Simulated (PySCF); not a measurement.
Gas-phase reaction: GaNH2 + 2 HF → GaH + NH3 + F2

Energies from PySCF, thermal terms from the rigid-rotor harmonic-oscillator model, ideal gas at 1 bar. † marks an energy on the PBE0/def2-TZVP geometry and frequencies; other levels use their own. CCSD(T) freezes the core. 6-31G* has spherical d functions here. All species are closed-shell singlets. Ga: all electrons, no relativistic terms. GaNH2, GaH: computed as isolated molecules; such fragments, hydroxides, amides, oligomers or adducts are transient or little studied in the gas. CCSD(T) isn't extrapolated to the basis-set limit; its ΔH°(298 K) is 579.9 kJ in def2-SVP and 614.4 kJ in def2-TZVPP. The harmonic model lacks anharmonicity and excited electronic states, which grow with temperature; levels with a mode under 35 cm⁻¹ are left out.

```json
[
 {"level": "CCSD(T)/def2-SVP†", "ΔE electronic, kJ": "585", "ΔH°(298 K), kJ": "580", "ΔS°(298 K), J/K": "-5", "ΔG°(600 K), kJ": "584"},
 {"level": "CCSD(T)/def2-TZVPP†", "ΔE electronic, kJ": "620", "ΔH°(298 K), kJ": "614", "ΔS°(298 K), J/K": "-5", "ΔG°(600 K), kJ": "619"},
 {"level": "HF/6-31G*", "ΔE electronic, kJ": "562", "ΔH°(298 K), kJ": "558", "ΔS°(298 K), J/K": "-3", "ΔG°(600 K), kJ": "561"},
 {"level": "HF/def2-TZVP†", "ΔE electronic, kJ": "631", "ΔH°(298 K), kJ": "625", "ΔS°(298 K), J/K": "-5", "ΔG°(600 K), kJ": "629"},
 {"level": "M06-2X/def2-TZVP†", "ΔE electronic, kJ": "631", "ΔH°(298 K), kJ": "626", "ΔS°(298 K), J/K": "-5", "ΔG°(600 K), kJ": "630"},
 {"level": "PBE/def2-TZVP†", "ΔE electronic, kJ": "576", "ΔH°(298 K), kJ": "570", "ΔS°(298 K), J/K": "-5", "ΔG°(600 K), kJ": "574"},
 {"level": "PBE0/def2-QZVP†", "ΔE electronic, kJ": "616", "ΔH°(298 K), kJ": "611", "ΔS°(298 K), J/K": "-5", "ΔG°(600 K), kJ": "615"},
 {"level": "LDA/def2-TZVP†", "ΔE electronic, kJ": "610", "ΔH°(298 K), kJ": "604", "ΔS°(298 K), J/K": "-5", "ΔG°(600 K), kJ": "609"},
 {"level": "ωB97M-V/def2-TZVP†", "ΔE electronic, kJ": "601", "ΔH°(298 K), kJ": "595", "ΔS°(298 K), J/K": "-5", "ΔG°(600 K), kJ": "599"}
]
```
ΔH° is lowest at HF/6-31G* and highest at M06-2X/def2-TZVP†. No reference value is set beside these.
